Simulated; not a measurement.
# Na3MoO4Cl (P4/nmm): excitons and absorption by GW and BSE

Wanted: the optical gap of Na3MoO4Cl (P4/nmm), as against its quasiparticle gap.

Main program and level: unnamed code; G0W0 and the Bethe-Salpeter equation on PBE, plane waves, PAW.

### 1. Set-up

The structure is tetragonal, space group P4/nmm (No. 129). The conventional cell has a = 7.494 Å, b = 7.494 Å, c = 5.341 Å, α = 90.00°, β = 90.00°, γ = 90.00°. Nearest to Na lie 4 O at 2.50 Å and 2 Cl at 2.78 Å. Na has 4 O at 2.35 Å and 2 Cl at 2.58 to 2.76 Å nearest. Nearest to Mo lie 4 O at 1.78 Å. Cl has 6 Na at 2.58 to 2.78 Å nearest. Nearest to O lie 1 Mo at 1.78 Å and 3 Na at 2.35 to 2.50 Å. Farther neighbours and most contacts between anions are not listed.

Geometry: measured cell, ions relaxed with PBE. The runs that relaxed it are not among those shown.

### 2. The shift of the conduction bands

G0W0 replaces the xc potential by the self-energy, built once from these orbitals. Only a window of levels is corrected, while the sums run over the empty bands that the input names. This step takes PAW set soft_1 files.

This step: G0W0 on PBE, plane waves, PAW; PAW set soft_1.

File input.yaml:

```yaml
crystal:
  lattice:
    - [7.4942, 0.0, 0.0]
    - [0.0, 7.4942, 0.0]
    - [0.0, 0.0, 5.3409]
  atoms:
    - { symbol: Na, position: [0.75, 0.75, 0.0] }
    - { symbol: Na, position: [0.75, 0.25, 0.0] }
    - { symbol: Na, position: [0.25, 0.25, 0.0] }
    - { symbol: Na, position: [0.25, 0.75, 0.0] }
    - { symbol: Na, position: [0.5, 0.0, 0.6389095619] }
    - { symbol: Na, position: [0.0, 0.5, 0.3610904381] }
    - { symbol: Mo, position: [0.0, 0.0, 0.5] }
    - { symbol: Mo, position: [0.5, 0.5, 0.5] }
    - { symbol: Cl, position: [0.5, 0.0, 0.155433647] }
    - { symbol: Cl, position: [0.0, 0.5, 0.844566353] }
    - { symbol: O, position: [0.810272275, 0.0, 0.7004856242] }
    - { symbol: O, position: [0.5, 0.310272275, 0.7004856242] }
    - { symbol: O, position: [0.189727725, 0.0, 0.7004856242] }
    - { symbol: O, position: [0.5, 0.689727725, 0.7004856242] }
    - { symbol: O, position: [0.310272275, 0.5, 0.2995143758] }
    - { symbol: O, position: [0.0, 0.189727725, 0.2995143758] }
    - { symbol: O, position: [0.689727725, 0.5, 0.2995143758] }
    - { symbol: O, position: [0.0, 0.810272275, 0.2995143758] }
kpoints:
  mp_grid: { grid: [2, 2, 4] }
hamiltonian:
  xc: pbe
  pseudopotentials: { kind: paw, paw: { folder: soft_1 } }
scf:
  occupations: { method: fixed }
gw:
  n_empty_bands: 1009
  ecut_chi: 130.0
  qp_bands: [v4, c4]
  qp_kpoints: band_edges
  screening: { model: contour_deformation }
```

On the command line:

```bash
$ dft run input.yaml --threads 2 --pin off --max-ram 92160MiB --backend cuda --events-out ev --progress --plain --runs-dir out --devices 1 --max-vram 13GiB
```

Numbers of over 12 decimals in the logs are rounded to 6 here.

Output:

```text
GPUs: using 1 of 1 available (devices: 1).
Engine: dft, x86_64-unknown-linux-gnu
Pseudopotentials: kind: paw
Pseudopotential: Na, paw, valence charge 9, recommended cutoff 420 eV (normal), soft_1/Na.paw
Pseudopotential: Mo, paw, valence charge 14, recommended cutoff 420 eV (normal), soft_1/Mo.paw
Pseudopotential: Cl, paw, valence charge 7, recommended cutoff 420 eV (normal), soft_1/Cl.paw
Pseudopotential: O, paw, valence charge 6, recommended cutoff 420 eV (normal), soft_1/O.paw
Functional definition: PBE
  parameter kappa = 0.804
  parameter beta = 0.066725
  exchange = pbe_x(kappa = kappa, mu = beta*pi^2/3)
  correlation = pbe_c(beta = beta)
device memory: the entry about to start is reckoned to put 3.3 GiB on a device that reports 38.7 GiB free (of which the cap on the GPU budget leaves the run 13.0 GiB)
GPU FFT provider: cuFFT
GPU libraries: cuBLAS 13.8.2, cuFFT 12.4.0, cuSOLVER 12.3.4
Crystal: 18 atoms, lattice volume = 299.961 Å³
Basis set: ecut = 420 eV, 5889 PW (Γ)
Bands: 90, of which v1, the nominal top of the filled ones, is band 72 counted from 1 (71 counted from 0)
Symmetry: 16 space group operations
Space group: P4/nmm (ITA 129), of the structure as read, at distance tolerance 6.7e-5 Å
k-points: 9 of 16
Non-local potential: Na, projectors of the file, l = 0: 3, l = 1: 2, l = 2: 1
Non-local potential: Mo, projectors of the file, l = 0: 3, l = 1: 2, l = 2: 2, l = 3: 1
Non-local potential: Cl, projectors of the file, l = 0: 2, l = 1: 2, l = 2: 1
Non-local potential: O, projectors of the file, l = 0: 2, l = 1: 2, l = 2: 1
[...]
k-point 8: bands = [... 68 lower, 2.1884, 2.1884, 2.4041, 2.4041, 7.0366, 7.0366, 7.3338, 7.3338, ... 14 higher]
--- G₀W₀: contour deformation, 6 samples at zero and on the imaginary axis and 0 off it, 16 q-points, 1009 empty bands' worth ---
  eigenvalues of the whole cell's RPA ε∞ on this k-mesh (on a slab, of 1 + 4πα/V) = 2.5179, 2.5179, 2.5295; static W/v taken at q = 0 is 0.396807
  bands read: the sum over 1081 bands ends inside a degenerate multiplet in 6 slots, whose members it reads at an even weight; the widest, k=3: bands 1081 to 1082 (counted from 1) at 1/2 each
  gw.qp_kpoints: band_edges: 9 of 9 stored k-points solved, in 1 pass; an edge of the gap read off the rows below is read off those points alone
    ik  band        ε_KS         Σx   Σc(E_QP)       V_xc       Z   E_QP_lin       E_QP  E_QP is
     0    69      2.1110   -24.8344     4.1685   -19.4937  0.7466     0.9165     0.9389  root
     0    70      2.2570   -24.8274     4.0447   -19.6013  0.7499     1.0538     1.0756  root
     0    71      2.2570   -24.8274     4.0447   -19.6013  0.7499     1.0538     1.0756  root
     0    72      2.3808   -25.2231     4.0476   -20.0718  0.7476     1.2589     1.2773  root
     0    73      6.7178   -15.2573    -3.8725   -20.9374  0.7932     8.5587     8.5254  root
     0    74      6.7808   -13.1948    -3.7010   -18.4938  0.8066     8.4028     8.3788  root
     0    75      7.0833   -15.1755    -3.8380   -20.8133  0.7926     8.9171     8.8831  root
     0    76      7.2312   -16.7546    -3.8183   -22.5232  0.7794     9.2250     9.1815  root
[...]
8    73      7.0366   -16.1502    -3.8651   -21.9057  0.7851     8.9662     8.9270  root
     8    74      7.0366   -16.1502    -3.8651   -21.9057  0.7851     8.9662     8.9270  root
     8    75      7.3338   -16.7485    -3.8024   -22.5021  0.7810     9.3278     9.2850  root
     8    76      7.3338   -16.7485    -3.8024   -22.5021  0.7810     9.3278     9.2850  root
[key lines of the parts left out:]
SCF converged after 10 iterations
Free energy (F): -25546.003183 eV
Fermi energy:    2.404055 eV
```

Elapsed: 54 s, on 1 × NVIDIA H100 80GB HBM3 (shared by 6 runs) with 2 threads of AMD EPYC 7R13 (Zen 3), shared host; peak memory 3.2 GiB.

In the SCF lines HF is the Harris–Foulkes energy and dr2 the Hartree energy of the density residual, in eV; the loop may stop once dr2 is under the threshold and the program's other checks hold. Hψ counts applications of the Hamiltonian.

This step gave:

- bands summed: 1081
- RPA ε∞ on this mesh (eigenvalues): 2.518, 2.518, 2.529
- plane waves in the screening matrix: 1001
- q-points in the mesh: 16
- G0W0 gap on the mesh: 7.084 eV
- k of the valence top: -0.5, -0.5, -0.5
- k of the conduction bottom: 0, 0, 0
- starting gap on the mesh: 4.314 eV
- Z at the valence top: 0.7470
- Z at the conduction bottom: 0.8066
- least direct G0W0 gap on the computed points: 7.102 eV

The gap on the mesh goes from 4.31 eV to 7.08 eV, a correction of +2.77 eV, though a band edge has moved to another state.

The least gap on the mesh changes by +2.770 eV and the levels at the start's least direct gap part by 2.911 eV; the latter is taken as a rigid shift (scissors) of the empty bands in the next step. The least direct G0W0 gap computed here is 7.102 eV, against 7.248 eV with the rigid shift.

### 3. The Bethe-Salpeter equation

Light makes an electron and a hole together. The Bethe-Salpeter equation adds their screened attraction and their exchange, in a window of bands around the gap. The screening is rebuilt for this mesh, statically, with 487 empty bands and 150 eV, which need not match the G0W0 run that gave the shift.

This step: Bethe-Salpeter equation with static RPA screening on PBE, plane waves, PAW; PAW set soft_1.

input.yaml: that of step 2 with these lines changed.

```diff
@@ -32,6 +32,14 @@
 gw:
-  n_empty_bands: 1009
-  ecut_chi: 130.0
-  qp_bands: [v4, c4]
-  qp_kpoints: band_edges
-  screening: { model: contour_deformation }
+  n_empty_bands: 487
+  ecut_chi: 150
+  qp_bands: [v1, c1]
+  qp_kpoints: []
+  bse:
+    transition_bands: [v30, c10]
+    qp_source: scissors
+    spin: both
+    broadening: 0.15
+    e_max: 13
+    de: 0.1
+    n_excitons: 12
+    scissors: 2.911
```

Output:

```text
GPUs: using 1 of 1 available (devices: 1).
[...]
GPU FFT provider: cuFFT
GPU libraries: cuBLAS 13.8.2, cuFFT 12.4.0, cuSOLVER 12.3.4
Crystal: 18 atoms, lattice volume = 299.961 Å³
Basis set: ecut = 420 eV, 5889 PW (Γ)
Bands: 90, of which v1, the nominal top of the filled ones, is band 72 counted from 1 (71 counted from 0)
[... 1 set-up line left out ...]
[...]
k-points: 9 of 16
[...]
GPU buffer pool allocated for 104976 grid points (all kernels)
[...]
SCF iter   1: F=—  HF=-25559.554754 eV  |F-HF|=—  |Δ(HF+E_count)|=         —  Δρ=1.02e-1  dr2=4.77e1  ethr=3.10e-3  ⟨swp⟩=5.0  Hψ=2464  notcnv=0  defer=123
[...]
SCF iter  10: F=-25546.003183 eV  HF=-25546.003183 eV  |F-HF|=1.67e-8  |Δ(HF+E_count)|=   2.27e-7  Δρ=2.37e-6  dr2=2.65e-8  ethr=6.94e-11  ⟨swp⟩=11.6  Hψ=3308  notcnv=0
SCF 1 converged in 10 iterations: F = -25546.003183 eV  dr2 = 2.65e-8
[...]
NSCF: frozen V_eff on 9 k-points
[...]
WARN: eigensolver did not converge (k=0): 2 band(s) unlocked after 6 eigensolves, warm-restarted (20 sweeps on the last) at ethr=1.06e-11 eV (storage-precision floor; scheduled 1.00e-12 eV) (lowest unlocked band 562, counted from 0; max residual 3.36e-4 eV among the unlocked bands, 3.36e-4 eV over every band; other slots of this pass that fall short are told together in one closing line; warning suppressed until the next SCF loop or pass starts)
G₀W₀ screening: q 1/9
[... further progress lines ...]
BSE kernel: spin channel 1/2
BSE solve: spin channel 1/2
BSE kernel: spin channel 2/2
BSE solve: spin channel 2/2
SCF converged after 10 iterations
Free energy (F): -25546.003183 eV
[...]
Internal energy: -25546.003183 eV  (E = F + TS)
E sigma→0 (E₀):  -25546.003183 eV
Fermi energy:    2.404055 eV
[...]
--- Band table (eV; the first three rows and the last of 9) ---
  k-point 0: bands = [... 68 lower, 2.1110, 2.2570, 2.2570, 2.3808, 6.7178, 6.7808, 7.0833, 7.2312, ... 14 higher]
  k-point 1: bands = [... 68 lower, 2.2293, 2.3278, 2.3278, 2.3707, 6.8097, 7.0058, 7.2361, 7.2440, ... 14 higher]
  k-point 2: bands = [... 68 lower, 2.3239, 2.3605, 2.4012, 2.4012, 6.9022, 7.1384, 7.2568, 7.3678, ... 14 higher]
  k-point 8: bands = [... 68 lower, 2.1884, 2.1884, 2.4041, 2.4041, 7.0366, 7.0366, 7.3338, 7.3338, ... 14 higher]
--- G₀W₀: static screening alone, 16 q-points, 487 empty bands' worth ---
[...]
band pass: the eigensolver left bands unlocked in 1 slot; of largest residual, k=0: 1 band unlocked, the lowest band 563 (counted from 1), max residual 3.36e-4 eV over all its bands
[...]
no quasiparticle row is asked (gw.qp_kpoints: []): no self-energy is formed
--- BSE, the full Hamiltonian: transition bands 43..82 (1-based), QP source scissors Δ = 2.9110 eV, η = 0.1500 eV ---
  direct gap over the transition bands E_g = 7.2480 eV
  independent-particle ε₂ (isotropic): the first peak in photon energy that reaches 0.5 of the largest value on the photon grid stands at 7.8000 eV
  singlet: D = 4920 transitions (at most N_k N_v N_c = 16·30·11), matrices of 24.24 MB by symmetry, their asymmetry as assembled 1.73e-17
    solver: dense (4920 poles)
    ε₂ (isotropic): the first peak in photon energy that reaches 0.5 of the largest value on the photon grid stands at 12.2000 eV
    lowest excitons Ω (binding E_g − Ω): Ω1 = 4.2915 eV (2.9565 eV) Ω2 = 4.2915 eV (2.9565 eV) Ω3 = 4.2944 eV (2.9535 eV)
  triplet (exchange-off; dark — its exciton energies are the physical product): D = 4920 transitions (at most N_k N_v N_c = 16·30·11), matrices of 24.24 MB by symmetry, their asymmetry as assembled 1.58e-17
    solver: dense (4920 poles)
[...]
```

Elapsed: 35 s, on 1 × NVIDIA H100 80GB HBM3 (shared by 6 runs) with 2 threads; peak memory 2.7 GiB.

Numbers from this step:

| Item | Value |
| --- | --- |
| RPA ε∞ on this mesh (eigenvalues) | 2.514, 2.514, 2.525 |
| lowest singlet exciton | 4.291 eV |
| binding of the lowest state below the direct gap | 2.957 eV |
| first strong exciton (over a fiftieth of the strongest listed) | 4.698 eV |
| direct gap of the transition levels | 7.248 eV |
| transitions in the window | 4920 |
| lowest triplet exciton | 3.896 eV |
| triplet binding | 3.352 eV |

The lowest singlet stands at 4.291 eV, 2.957 eV under the least direct gap on its mesh.

Singlet. Exciton lines, with heights relative to the strongest:

```csv
position (eV),lines merged,label,"weight, relative"
4.291,2,binding 2.957 eV,0.0
4.294,2,binding 2.954 eV,1.7
4.488,1,binding 2.760 eV,0.0
4.502,1,binding 2.746 eV,0.0
4.684,1,binding 2.564 eV,0.0
4.697,2,binding 2.551 eV,0.0
4.698,2,binding 2.550 eV,100
4.724,1,binding 2.523 eV,40
```

Labels count from the least direct gap. A state built on deeper or higher bands can be bound though it lies near or above that gap.

The ε₂ has structure finer than the step of the table below, so its rows give means over 0.5 eV, whole bins alone (the curve runs from 0 to 13 eV). Peaks (eV: height): BSE xx=yy 7.80: 1.96, 12.20: 7.46; BSE zz 12.50: 9.77; no interaction, no local fields xx=yy 7.80: 4.85, 9.70: 3.43, 12.20: 1.99; no interaction, no local fields zz 7.80: 4.96, 9.80: 4.94, 12.60: 1.81.

Lorentzian half-width 0.15 eV; transition window only. Limits: finite bands, cutoff and mesh; no spin-orbit coupling; coarse k mesh. The ε₂ by photon energy; means over each step:

```csv
photon energy (eV),BSE xx=yy,BSE zz,"no interaction, no local fields xx=yy","no interaction, no local fields zz"
0.5,0.00102,9.8e-4,0.00160,0.00184
1.0,0.00209,0.00201,0.00326,0.00375
1.5,0.00327,0.00314,0.00505,0.00581
2.0,0.00466,0.00446,0.00706,0.00813
2.5,0.00640,0.00609,0.00940,0.0108
3.0,0.00878,0.00827,0.0122,0.0141
3.5,0.0126,0.0116,0.0158,0.0182
4.0,0.0218,0.0186,0.0204,0.0235
4.5,0.0809,0.0610,0.0269,0.0309
5.0,0.123,0.0891,0.0363,0.0418
5.5,0.177,0.216,0.0513,0.0590
6.0,0.102,0.0890,0.0782,0.0901
6.5,0.226,0.214,0.138,0.159
7.0,0.535,0.705,0.346,0.408
7.5,1.15,1.12,2.23,2.55
8.0,1.28,0.935,3.65,4.07
8.5,1.34,1.16,1.59,2.03
9.0,0.796,0.771,1.99,1.88
9.5,0.539,0.655,2.84,3.43
10.0,0.543,0.361,3.15,4.15
10.5,0.581,0.337,2.51,3.57
11.0,1.03,0.439,2.20,2.89
11.5,1.20,0.627,1.48,0.974
12.0,3.55,1.49,1.63,1.07
12.5,2.63,6.29,1.59,1.52
```

### 4. What came out

```
direct gap of the transition levels                            : 7.248 eV
lowest singlet exciton                                         : 4.291 eV
binding of the lowest state below the direct gap               : 2.957 eV
first strong exciton (over a fiftieth of the strongest listed) : 4.698 eV
lowest triplet exciton                                         : 3.896 eV
BSE settings                                                   : 2×2×4 mesh, bands v30 to c10, scissors 2.911 eV, screening to 150 eV, broadening 0.15 eV
known limits                                                   : not at the basis limit; no spin-orbit coupling; coarse k mesh
```

**Reading.** The lowest singlet lies at 4.291 eV, 2.957 eV below the direct gap of 7.248 eV; it is dark (under 2 % of the strongest listed), and the first strong state is at 4.698 eV. The lowest triplet lies 396 meV below the lowest singlet, which need not be its partner. Averaged over the axes and within the window, the tallest peak of ε₂ lies at 7.8 eV without the electron-hole interaction and at 12.2 eV with it (not always the same feature), and its height goes from 4.9 to 5.6; the share of the area under ε₂ that lies below the direct gap goes from 3 % (broadening alone) to 8 %. One cell of this mesh carries a screened Coulomb term of about 0.96 eV (Madelung constant of a cube times e² over ε∞ and the supercell's size, a rough estimate for this lattice), and the binding is 3.1 times that, so the term does not set it; only a second mesh can show it settled. A rigid shift treats all transitions alike. In the G0W0 table the openings from the upper filled bands to the empty bands at the same k run from +2.70 to +3.24 eV (median +3.05), where the shift is +2.91 eV, so peaks stand off by such differences. G0W0 puts its least direct gap at 7.102 eV, under the shifted one, so the order, energy and brightness of the lowest states come from the shift. Screening is static and electronic alone, with no phonons, and the spectrum holds only transitions inside the band window. The 2×2×4 mesh is coarse for this cell (its supercell is 15 Å along the shortest edge). The RPA ε∞ on it, from the PBE start, is 2.52 and 2.53; such meshes misread the long-range screening, most where the gap is narrow. The many-body steps are scalar-relativistic: spin-orbit coupling is not in them.

[Paths, hosts, dates, memory and timing lines, banners, echoed tables and standing remarks are left out of the program output.]

[Logs are printed without paths, hosts, clocks, repeated set-up lines and the standing remarks that a program may print on its own settings, such as how far it seeks lower states.]

[Runs of the session that timed out or met a known fault of the program may be left out.]

[Cells called generated may have been cut or substituted from an entry of the Crystallography Open Database or the Materials Project.]

[Hosts, paths, dates, database ids (printed as entryN), source tags and the programs' standing remarks are cut or masked in the printed files.]
